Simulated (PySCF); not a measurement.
C₂HF₄, charge +1, multiplicity 1. Atoms are numbered in the order given.

```xyz
7

F      1.3704     0.0477     1.0561
C      0.7314    -0.0506     0.0000
F      1.3704     0.0477    -1.0561
C     -0.7963    -0.3586     0.0000
F     -1.2990     0.1703     1.1024
F     -1.2990     0.1703    -1.1024
H     -0.8945    -1.4694     0.0000
```
Charge +1, spin multiplicity 1.

The structure is a stationary point at B3LYP-D3(BJ)/def2-SVP. The spin state was assumed, not searched. The isomer is the one that the SMILES or the coordinates give; other isomers of the formula were not compared. One conformer was computed; it need not be the lowest.

Level of theory: TDA-B3LYP/def2-SVPD in PySCF.

Vertical excitations. Gas-phase values at a fixed geometry. State labels are in the subgroup Cs.

```tsv
state	symmetry	energy (eV)	λ (nm)	f	main pairs
S1	A'	4.57	271	0.016	HOMO→LUMO 99 %
S2	A"	5.71	217	0.001	HOMO−1→LUMO 100 %
S3	A'	6.22	199	0.016	HOMO−2→LUMO 99 %
S4	A"	6.24	199	0.000	HOMO−3→LUMO 99 %
S5	A"	8.15	152	0.000	HOMO−4→LUMO 98 %
S6	A'	8.54	145	0.002	HOMO−5→LUMO 98 %
S7	A"	9.78	127	0.007	HOMO−7→LUMO 97 %
S8	A'	9.98	124	0.003	HOMO→LUMO+1 63 %, HOMO−8→LUMO 35 %
S9	A'	10.18	122	0.117	HOMO−8→LUMO 62 %, HOMO→LUMO+1 36 %
S10	A"	10.37	120	0.077	HOMO−6→LUMO 55 %, HOMO→LUMO+2 39 %
T1	A'	3.85	322	0	HOMO→LUMO 96 %
T2	A"	5.64	220	0	HOMO−1→LUMO 100 %
T3	A'	5.85	212	0	HOMO−2→LUMO 96 %
T4	A"	6.17	201	0	HOMO−3→LUMO 99 %
```
Triplets are in the Tamm–Dancoff approximation.
